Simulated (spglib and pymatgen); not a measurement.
```cif
data_Al16Er4Y4
_chemical_formula_sum 'Y4 Er4 Al16'
_space_group_name_H-M_alt 'F-43m'
_space_group_IT_number 216
_space_group_name_Hall 'F -4 2 3'
_cell_length_a 7.81270
_cell_length_b 7.81270
_cell_length_c 7.81270
_cell_angle_alpha 90.000
_cell_angle_beta 90.000
_cell_angle_gamma 90.000
loop_
_atom_site_label
_atom_site_type_symbol
_atom_site_symmetry_multiplicity
_atom_site_Wyckoff_symbol
_atom_site_fract_x
_atom_site_fract_y
_atom_site_fract_z
_atom_site_occupancy
Y1 Y 4 a 0.00000 0.00000 0.00000 1
Er1 Er 4 d 0.75000 0.75000 0.75000 1
Al1 Al 16 e 0.37510 0.37510 0.37510 1
```

Question: List the strongest reflections for neutron radiation (λ = 1.5401 Å).

Answer: Simulated powder pattern, neutron, λ = 1.5401 Å (kinematic, ideal powder, no thermal factors, coherent scattering alone; the 30 strongest lines at most, above 1 %, up to 2θ = 90°):

```json
[
 {"2θ (°)": "19.66", "I/Imax (%)": "6.1", "hkl": "(111)"},
 {"2θ (°)": "32.37", "I/Imax (%)": "51", "hkl": "(220)"},
 {"2θ (°)": "38.16", "I/Imax (%)": "100", "hkl": "(311)"},
 {"2θ (°)": "39.93", "I/Imax (%)": "18", "hkl": "(222)"},
 {"2θ (°)": "50.89", "I/Imax (%)": "3.2", "hkl": "(331)"},
 {"2θ (°)": "57.75", "I/Imax (%)": "37", "hkl": "(422)"},
 {"2θ (°)": "61.61", "I/Imax (%)": "60", "hkl": "(511)+(333)"},
 {"2θ (°)": "67.77", "I/Imax (%)": "53", "hkl": "(440)"},
 {"2θ (°)": "71.34", "I/Imax (%)": "3.8", "hkl": "(531)"},
 {"2θ (°)": "77.13", "I/Imax (%)": "25", "hkl": "(620)"},
 {"2θ (°)": "80.53", "I/Imax (%)": "32", "hkl": "(533)"},
 {"2θ (°)": "81.66", "I/Imax (%)": "19", "hkl": "(622)"},
 {"2θ (°)": "89.48", "I/Imax (%)": "3.0", "hkl": "(551)+(711)"}
]
```

Coordinates from mp-1215901 of the Materials Project (computed, not measured). (spglib and pymatgen; tolerance 0.01 Å.)
